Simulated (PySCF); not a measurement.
Gas-phase reaction: 3 InH + 2 H + C3H4 (propyne) → 3 InCH3

Method: PySCF energies (xtb for GFN2) plus ideal-gas RRHO corrections (1 bar). † marks an energy on the PBE0/def2-TZVP geometry and frequencies; other levels use their own. MP2 and CCSD(T) freeze the core. Open shells (unrestricted): H (multiplicity 2); the rest are closed-shell singlets. GFN2 has no spin-polarisation term. In: scalar-relativistic def2 core potential, no spin-orbit coupling. InH, InCH3: computed as isolated molecules; such fragments, hydroxides, amides, oligomers or adducts are transient or little studied in the gas. MP2 isn't extrapolated to the basis-set limit; its ΔH°(298 K) is -702.2 kJ in def2-SVP and -758.8 kJ in def2-TZVPP. CCSD(T) isn't extrapolated to the basis-set limit; its ΔH°(298 K) is -706.0 kJ in def2-SVP and -757.8 kJ in def2-TZVPP. The harmonic model lacks anharmonicity and excited electronic states, which grow with temperature; levels with a mode under 35 cm⁻¹ are left out.

ΔH° and ΔS° at 298 K: BLYP/def2-TZVP† -710 kJ, -321 J/K; CCSD(T)/def2-SVP† -706 kJ, -321 J/K; CCSD(T)/def2-TZVPP† -758 kJ, -321 J/K; GFN2-xTB -619 kJ, -317 J/K; MP2/def2-SVP† -702 kJ, -321 J/K.

**Question.** With the heat capacities included, give log10 K (1 bar) at 500, 600, 800, 1200, 1600 K from BLYP/def2-TZVP†, CCSD(T)/def2-SVP†, CCSD(T)/def2-TZVPP†, GFN2-xTB, MP2/def2-SVP†.

**Answer.** 
```tsv
T (K)	BLYP/def2-TZVP†	CCSD(T)/def2-SVP†	CCSD(T)/def2-TZVPP†	GFN2-xTB	MP2/def2-SVP†
500	57.2	56.8	62.2	48.0	56.4
600	44.7	44.4	48.9	37.0	44.1
800	29.1	28.8	32.2	23.3	28.5
1200	13.3	13.1	15.3	9.4	12.9
1600	5.3	5.2	6.8	2.4	5.0
```
